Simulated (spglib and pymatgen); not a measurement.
Space group P-3m1 (No. 164); a = 3.287 Å, b = 3.287 Å, c = 8.824 Å, α = 90.00°, β = 90.00°, γ = 120.00°

```tsv
atom	site	symmetry	x	y	z
Ta	2d	3m.	0.3333	0.6667	0.1342
C	1a	-3m.	0.0000	0.0000	0.0000
S	2d	3m.	0.6667	0.3333	0.3159
```

The cell is strained by +2 % along [010]; perpendicular directions and fractional coordinates are kept.

### Question
Which space group has the crystal after this change?

### Answer
Monoclinic, point group 2/m (order 4, from 12), Pearson symbol mS10. Geometry alone; nothing is said of energy. Sites in one of the equivalent settings:

Space group C2/m (No. 12); a = 5.6928 Å, b = 3.3525 Å, c = 8.8237 Å, α = β = γ = 90.00°

```json
[
 {"atom": "Ta", "site": "4i", "symmetry": "m", "x": "0.1667", "y": "0.5000", "z": "0.1342"},
 {"atom": "C", "site": "2a", "symmetry": "2/m", "x": "0.0000", "y": "0.0000", "z": "0.0000"},
 {"atom": "S", "site": "4i", "symmetry": "m", "x": "0.3333", "y": "0.0000", "z": "0.3159"}
]
```

Coordinates from mp-559976 of the Materials Project (computed, not measured). (spglib and pymatgen; tolerance 0.01 Å.)
